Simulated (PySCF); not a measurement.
Gas-phase reaction: SiH2(NH2)2 + 4 Si2N ⇌ 6 SiN + 3 SiH2

Method: PySCF energies plus ideal-gas RRHO corrections (1 bar). † marks an energy on the PBE0/def2-TZVP geometry and frequencies. Open shells (unrestricted): Si2N (multiplicity 2), SiN (multiplicity 2); the rest are closed-shell singlets. Spin-orbit splitting is ignored; it lowers the true energy and changes the entropy of Si2N. SiH2(NH2)2: computed as isolated molecules; such fragments, hydroxides, amides, oligomers or adducts are transient or little studied in the gas.

M06-2X/def2-TZVP† gives ΔH°(298 K) = 2400 kJ.

Problem. What do ωB97M-V/def2-TZVP†, PBE/def2-TZVP†, LDA/def2-TZVP† give?

Solution. ωB97M-V/def2-TZVP†: 2336 kJ; PBE/def2-TZVP†: 2255 kJ; LDA/def2-TZVP†: 2522 kJ. For scale, ΔH°(298 K) is 2400 kJ at this level, 2336 kJ at ωB97M-V/def2-TZVP†, and runs from 1452 to 2522 kJ over the 13 levels computed.
